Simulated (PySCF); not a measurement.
PySCF input (M06-L/def2-TZVPD):

```python
from pyscf import gto, scf, dft

mol = gto.M(
    atom='''
    N    -0.00000000   -0.00000000   -1.84027993
    C    -0.00000000   -0.00000000   -0.68801003
    C     0.00000000    0.00000000    0.68801003
    N     0.00000000    0.00000000    1.84027993
    ''',
    basis='def2-tzvpd',
    charge=0,
    spin=0,
    verbose=4,
)

mf = dft.RKS(mol, xc='m06l').density_fit(auxbasis='def2-universal-jkfit')
mf.grids.level = 4
mf.conv_tol = 1e-9
mf.max_cycle = 100
mf.max_memory = 1500
mf.kernel()
if not mf.converged:
    mf = mf.newton()
    mf.kernel(mf.make_rdm1())
mf.analyze()
```

Output:

```
PySCF version 2.14.0

[INPUT] verbose = 4
[INPUT] num. atoms = 4
[INPUT] num. electrons = 26
[INPUT] charge = 0
[INPUT] spin (= nelec alpha-beta = 2S) = 0
[INPUT] symmetry False subgroup None
[INPUT] Mole.unit = angstrom
[INPUT] Symbol           X                Y                Z      unit          X                Y                Z       unit  Magmom
[INPUT]  1 N      0.000000000000   0.000000000000  -1.840279930000 AA    0.000000000000   0.000000000000  -3.477625060234 Bohr   0.0
[INPUT]  2 C      0.000000000000   0.000000000000  -0.688010030000 AA    0.000000000000   0.000000000000  -1.300150527654 Bohr   0.0
[INPUT]  3 C      0.000000000000   0.000000000000   0.688010030000 AA    0.000000000000   0.000000000000   1.300150527654 Bohr   0.0
[INPUT]  4 N      0.000000000000   0.000000000000   1.840279930000 AA    0.000000000000   0.000000000000   3.477625060234 Bohr   0.0

nuclear repulsion = 77.0477921922687
number of shells = 52
number of NR pGTOs = 208
number of NR cGTOs = 148
basis = def2-tzvpd
ecp = {}

******** <class 'pyscf.df.df_jk.DFRKS'> ********
method = DFRKS
initial guess = minao
damping factor = 0
level_shift factor = 0
DIIS = <class 'pyscf.scf.diis.CDIIS'>
diis_start_cycle = 1
diis_space = 8
diis_damp = 0
SCF conv_tol = 1e-09
SCF conv_tol_grad = None
SCF max_cycles = 100
direct_scf = False
XC library pyscf.dft.libxc version 7.1.2
    S. Lehtola, C. Steigemann, M. J. T. Oliveira, and M. A. L. Marques,  SoftwareX 7, 1–5 (2018)
XC functionals = m06l
    Y. Zhao and D. G. Truhlar,  J. Chem. Phys. 125, 194101 (2006)
    Y. Zhao and D. G. Truhlar,  J. Chem. Phys. 125, 194101 (2006)
    Y. Zhao and D. G. Truhlar,  Theor. Chem. Acc. 120, 215 (2008)
radial grids:
    Treutler-Ahlrichs [JCP 102, 346 (1995); DOI:10.1063/1.469408] (M4) radial grids

becke partition: Becke, JCP 88, 2547 (1988); DOI:10.1063/1.454033
pruning grids: <function nwchem_prune>
grids dens level: 4
symmetrized grids: False
atomic radii adjust function: <function treutler_atomic_radii_adjust>
small_rho_cutoff = 0
Set gradient conv threshold to 3.16228e-05
Initial guess from minao.
tot grids = 112968
init E= -186.240190065778
  HOMO = -0.371249259263894  LUMO = -0.127363986401642  gap/eV = 6.63646
cycle= 1 E= -185.668140982615  delta_E= 0.572  |g|= 0.437  |ddm|= 4.93
  HOMO = -0.31505404298839  LUMO = -0.0929388089772769  gap/eV = 6.04406
cycle= 2 E= -185.388522561266  delta_E= 0.28  |g|= 1.21  |ddm|= 2.77
  HOMO = -0.333646720415201  LUMO = -0.106531567638384  gap/eV = 6.18012
cycle= 3 E= -185.707877799611  delta_E= -0.319  |g|= 0.0866  |ddm|= 1.46
[...]
cycle= 9 E= -185.709472416859  delta_E= -1.35e-11  |g|= 4.77e-07  |ddm|= 0.000109
  HOMO = -0.347148324489504  LUMO = -0.117510132194908  gap/eV = 6.24877
Extra cycle  E= -185.709472416859  delta_E= -1.14e-13  |g|= 1.38e-06  |ddm|= 5.71e-06
converged SCF energy = -185.709472416859
**** SCF Summaries ****
Total Energy =                        -185.709472416859001
Nuclear Repulsion Energy =              77.047792192268673
One-electron Energy =                 -402.180847732000814
Two-electron Energy =                  139.423583122873140
Two-electron Coulomb Energy =          163.968572507830658
DFT Exchange-Correlation Energy =      -24.544989384957518
HOMO-LUMO gap [eV] =                     6.248773495463261
**** MO energy ****
MO #1   energy= -14.236885747023   occ= 2
MO #2   energy= -14.2368810093382  occ= 2
MO #3   energy= -10.1529074669089  occ= 2
MO #4   energy= -10.1523793500645  occ= 2
MO #5   energy= -0.937397520178396 occ= 2
MO #6   energy= -0.916890442309012 occ= 2
MO #7   energy= -0.7134356175522   occ= 2
MO #8   energy= -0.421939743405095 occ= 2
MO #9   energy= -0.42193974340507  occ= 2
MO #10  energy= -0.393409872743968 occ= 2
MO #11  energy= -0.377790465444791 occ= 2
MO #12  energy= -0.347148324489542 occ= 2
MO #13  energy= -0.347148324489504 occ= 2
MO #14  energy= -0.117510132194908 occ= 0
MO #15  energy= -0.117510132194871 occ= 0
MO #16  energy= 0.0103238972179653 occ= 0
MO #17  energy= 0.0461932129896212 occ= 0
MO #18  energy= 0.0897185341979965 occ= 0
MO #19  energy= 0.0897185341980272 occ= 0
MO #20  energy= 0.113688151977425  occ= 0
MO #21  energy= 0.125956791931367  occ= 0
MO #22  energy= 0.143706414846252  occ= 0
MO #23  energy= 0.143706414846296  occ= 0
MO #24  energy= 0.157835774592408  occ= 0
MO #25  energy= 0.169790720349377  occ= 0
MO #26  energy= 0.169790720349429  occ= 0
MO #27  energy= 0.170386360433484  occ= 0
MO #28  energy= 0.170386366308213  occ= 0
MO #29  energy= 0.190267607555632  occ= 0
MO #30  energy= 0.272571556365184  occ= 0
MO #31  energy= 0.272571562330012  occ= 0
MO #32  energy= 0.315243697294974  occ= 0
MO #33  energy= 0.327486905373362  occ= 0
MO #34  energy= 0.32748690537337   occ= 0
MO #35  energy= 0.332491622945541  occ= 0
MO #36  energy= 0.429652674238467  occ= 0
MO #37  energy= 0.429652739124445  occ= 0
MO #38  energy= 0.445619099076874  occ= 0
MO #39  energy= 0.448965208611883  occ= 0
MO #40  energy= 0.452198363174318  occ= 0
MO #41  energy= 0.452198363174325  occ= 0
MO #42  energy= 0.501011332963667  occ= 0
MO #43  energy= 0.513254551555378  occ= 0
MO #44  energy= 0.513254551555402  occ= 0
MO #45  energy= 0.519408320384599  occ= 0
MO #46  energy= 0.541165022230847  occ= 0
MO #47  energy= 0.541165076569975  occ= 0
MO #48  energy= 0.555717715058317  occ= 0
MO #49  energy= 0.555717715058395  occ= 0
MO #50  energy= 0.635787893741523  occ= 0
MO #51  energy= 0.635787893741542  occ= 0
MO #52  energy= 0.672659075433918  occ= 0
MO #53  energy= 0.687202886679989  occ= 0
MO #54  energy= 0.687720338372287  occ= 0
MO #55  energy= 0.687720515540411  occ= 0
MO #56  energy= 0.760477190948279  occ= 0
MO #57  energy= 0.761702753900922  occ= 0
MO #58  energy= 0.76170275390134   occ= 0
MO #59  energy= 0.849614800684121  occ= 0
MO #60  energy= 0.869386798012938  occ= 0
MO #61  energy= 0.900372250972114  occ= 0
MO #62  energy= 0.900372392638829  occ= 0
MO #63  energy= 0.948680728173212  occ= 0
MO #64  energy= 0.948680728173224  occ= 0
MO #65  energy= 0.972426436769455  occ= 0
MO #66  energy= 1.07928097017957   occ= 0
MO #67  energy= 1.33683038251835   occ= 0
MO #68  energy= 1.33683152578839   occ= 0
MO #69  energy= 1.35179342945073   occ= 0
MO #70  energy= 1.35179342945075   occ= 0
MO #71  energy= 1.43553694472998   occ= 0
MO #72  energy= 1.47707547201968   occ= 0
MO #73  energy= 1.47707547201973   occ= 0
MO #74  energy= 1.47889452276896   occ= 0
MO #75  energy= 1.47889558775436   occ= 0
MO #76  energy= 1.58098159764551   occ= 0
MO #77  energy= 1.65796125819894   occ= 0
MO #78  energy= 1.70538105847999   occ= 0
MO #79  energy= 1.70538105848007   occ= 0
MO #80  energy= 1.82949803025606   occ= 0
MO #81  energy= 1.8294980302561    occ= 0
MO #82  energy= 1.85887409071655   occ= 0
MO #83  energy= 2.00889072524084   occ= 0
MO #84  energy= 2.06653549195199   occ= 0
MO #85  energy= 2.06653549195201   occ= 0
MO #86  energy= 2.1100775141456    occ= 0
MO #87  energy= 2.52220586299037   occ= 0
MO #88  energy= 2.5262141312909    occ= 0
MO #89  energy= 2.5262141312909    occ= 0
MO #90  energy= 2.53773551169185   occ= 0
MO #91  energy= 2.53773551169188   occ= 0
MO #92  energy= 2.57464021815335   occ= 0
MO #93  energy= 2.5746407296008    occ= 0
MO #94  energy= 2.71360828829167   occ= 0
MO #95  energy= 2.7345357768978    occ= 0
MO #96  energy= 2.73747721407169   occ= 0
MO #97  energy= 2.73747721407173   occ= 0
MO #98  energy= 2.82102919340385   occ= 0
MO #99  energy= 2.82102919340391   occ= 0
MO #100 energy= 2.88722320894161   occ= 0
MO #101 energy= 2.88722320894164   occ= 0
MO #102 energy= 2.96713728021809   occ= 0
MO #103 energy= 2.96714113342935   occ= 0
MO #104 energy= 3.05183558660109   occ= 0
MO #105 energy= 3.05184062036876   occ= 0
MO #106 energy= 3.17859086655005   occ= 0
MO #107 energy= 3.19786569058658   occ= 0
[...]
```
